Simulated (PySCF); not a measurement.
Gas-phase reaction: In(CH₃)₂NH₂ + C₄H₈ (isobutene) ⇌ In(CH₃)₃.NH₃ + C₃H₄ (propyne)

Energies from PySCF, thermal terms from the rigid-rotor harmonic-oscillator model, ideal gas at 1 bar. † marks an energy on the PBE0/def2-TZVP geometry and frequencies; other levels use their own. MP2 and CCSD(T) freeze the core. All species are closed-shell singlets. B3LYP is the form with VWN-RPA correlation. In: scalar-relativistic def2 core potential, no spin-orbit coupling. Adducts (In(CH₃)₃.NH₃) have no counterpoise correction, and HF, PBE, BLYP, B3LYP and PBE0 lack dispersion. In(CH₃)₂NH₂, In(CH₃)₃.NH₃: computed as isolated molecules; such fragments, hydroxides, amides, oligomers or adducts are transient or little studied in the gas. MP2 isn't extrapolated to the basis-set limit. CCSD(T) isn't extrapolated to the basis-set limit.

```csv
level,"ΔH°(298 K), kJ"
B3LYP/def2-TZVP†,123
BLYP/def2-TZVP†,117
CCSD(T)/def2-SVP†,113
HF/def2-TZVP†,(withheld)
M06-2X/def2-TZVP†,(withheld)
MP2/def2-SVP†,108
MP2/def2-TZVPP†,109
PBE0/def2-TZVP,(withheld)
r2SCAN/def2-TZVP†,129
ωB97M-V/def2-TZVP†,(withheld)
ωB97X-V/def2-TZVP†,130
```

Question: Fill in the missing entries.

Answer: 
- HF/def2-TZVP†, ΔH°(298 K), kJ: 118
- M06-2X/def2-TZVP†, ΔH°(298 K), kJ: 116
- PBE0/def2-TZVP, ΔH°(298 K), kJ: 136
- ωB97M-V/def2-TZVP†, ΔH°(298 K), kJ: 119
